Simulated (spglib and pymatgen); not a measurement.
Hf$_{3}$Si$_{2}$: one structure

A powder of Hf₃Si₂ is tetragonal.

Simulated powder pattern, Cu Kα1, λ = 1.54056 Å (kinematic, ideal powder, no thermal factors, no anomalous dispersion; the 18 strongest lines at most, above 1 %, up to 2θ = 90°):

```json
[
 {"2θ (°)": "28.53", "I/Imax (%)": "55"},
 {"2θ (°)": "30.35", "I/Imax (%)": "50"},
 {"2θ (°)": "35.47", "I/Imax (%)": "97"},
 {"2θ (°)": "36.32", "I/Imax (%)": "27"},
 {"2θ (°)": "37.80", "I/Imax (%)": "100"},
 {"2θ (°)": "40.79", "I/Imax (%)": "62"},
 {"2θ (°)": "49.74", "I/Imax (%)": "23"},
 {"2θ (°)": "54.05", "I/Imax (%)": "18"},
 {"2θ (°)": "58.34", "I/Imax (%)": "16"},
 {"2θ (°)": "58.47", "I/Imax (%)": "10"},
 {"2θ (°)": "60.09", "I/Imax (%)": "26"},
 {"2θ (°)": "61.68", "I/Imax (%)": "35"},
 {"2θ (°)": "63.13", "I/Imax (%)": "11"},
 {"2θ (°)": "66.21", "I/Imax (%)": "31"},
 {"2θ (°)": "73.73", "I/Imax (%)": "17"},
 {"2θ (°)": "76.50", "I/Imax (%)": "13"},
 {"2θ (°)": "79.97", "I/Imax (%)": "10"},
 {"2θ (°)": "85.26", "I/Imax (%)": "10"}
]
```

What lattice and cell parameters give these lines?

Centring P, a = b = 6.990 Å, c = 3.663 Å, α = β = γ = 90.00°. Lines: 28.53° (210), 30.35° (111), 35.47° (201), 36.32° (220), 37.80° (211), 40.79° (310), 49.74° (002), 54.05° (410), 58.34° (212), 58.47° (401), 60.09° (411), 61.68° (331), 63.13° (222), 66.21° (312), 73.73° (511), 76.50° (412), 79.97° (530), 85.26° (213). The structure behind the pattern has space group P4/mbm (No. 127); the lines alone need not fix it.

Structure: Materials Project mp-2105, relaxed with DFT. (spglib and pymatgen; tolerance 0.01 Å.)
